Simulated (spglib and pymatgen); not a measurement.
## CeSi₂ in I4₁/amd

Space group I4₁/amd, origin choice 1 (No. 141); a = b = 4.180 Å, c = 13.985 Å, α = β = γ = 90.00°

| atom | site | symmetry | x | y | z |
|---|---|---|---|---|---|
| Ce | 4b | -4m2 | 0.0000 | 0.0000 | 0.5000 |
| Si | 8e | 2mm. | 0.0000 | 0.0000 | 0.0841 |

**Question.** List all atoms of the conventional cell.

**Answer.** 12 atoms, in fractional coordinates:

```tsv
atom	x	y	z
Ce	0.0000	0.0000	0.5000
Ce	0.0000	0.5000	0.7500
Ce	0.5000	0.0000	0.2500
Ce	0.5000	0.5000	0.0000
Si	0.0000	0.0000	0.0841
Si	0.0000	0.0000	0.9159
Si	0.0000	0.5000	0.1659
Si	0.0000	0.5000	0.3341
Si	0.5000	0.0000	0.6659
Si	0.5000	0.0000	0.8341
Si	0.5000	0.5000	0.4159
Si	0.5000	0.5000	0.5841
```

Coordinates from mp-1898 of the Materials Project (computed, not measured). (spglib and pymatgen; tolerance 0.01 Å.)
